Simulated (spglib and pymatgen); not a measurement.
Sm(BRh)₄: one structure

Sm(BRh)₄: tetragonal, a = 5.3310 Å, b = 5.3310 Å, c = 7.4712 Å, α = 90.00°, β = 90.00°, γ = 90.00°.

**Question.** Give the spacings of the planes (-1 1 2) and (2 -1 0) and the angle between them.

**Answer.** d(-1 1 2) = 2.653 Å, d(2 -1 0) = 2.384 Å, angle between normals 131.9°; both lie in the zone [2 4 -1].

**Question.** Compute d for (233) and (321) and their interplanar angle.

**Answer.** d(233) = 1.271 Å, d(321) = 1.450 Å, angle between normals 28.6°; both lie in the zone [-3 7 -5].

**Question.** Compute d for (203) and (313) and their interplanar angle.

**Answer.** d(203) = 1.820 Å, d(313) = 1.396 Å, angle between normals 18.9°; both lie in the zone [-3 3 2].

The structure is the DFT-relaxed one (GGA, GGA+U or r2SCAN) of Materials Project entry mp-978569. Worked out with spglib and pymatgen to 0.01 Å.
